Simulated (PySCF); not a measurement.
Gas-phase reaction: 2 MoF6 + 3 O2 → 2 MoOF4 + 4 FO

Method: PySCF energies plus ideal-gas RRHO corrections (1 bar). † marks an energy on the PBE0/def2-TZVP geometry and frequencies. MP2 and CCSD(T) freeze the core. Open shells (unrestricted): O2 (multiplicity 3), FO (multiplicity 2); the rest are closed-shell singlets. Spin-orbit splitting is ignored; it lowers the true energy and changes the entropy of FO. Mo: scalar-relativistic def2 core potential, no spin-orbit coupling. MP2 isn't extrapolated to the basis-set limit. CCSD(T) isn't extrapolated to the basis-set limit. Warning, large T1 diagnostic: MoF6, MoOF4 (CCSD(T)/def2-SVP†).

ωB97M-V/def2-TZVP† gives ΔH°(298 K) = 980 kJ.

Problem. What do CCSD(T)/def2-SVP†, PBE0/def2-QZVP†, MP2/def2-TZVPP† give?

Solution. CCSD(T)/def2-SVP†: 952 kJ; PBE0/def2-QZVP†: 1019 kJ; MP2/def2-TZVPP†: 994 kJ. For scale, ΔH°(298 K) is 980 kJ at this level, 992 kJ at ωB97X-V/def2-TZVP†, and runs from 861 to 1135 kJ over the 17 levels computed.
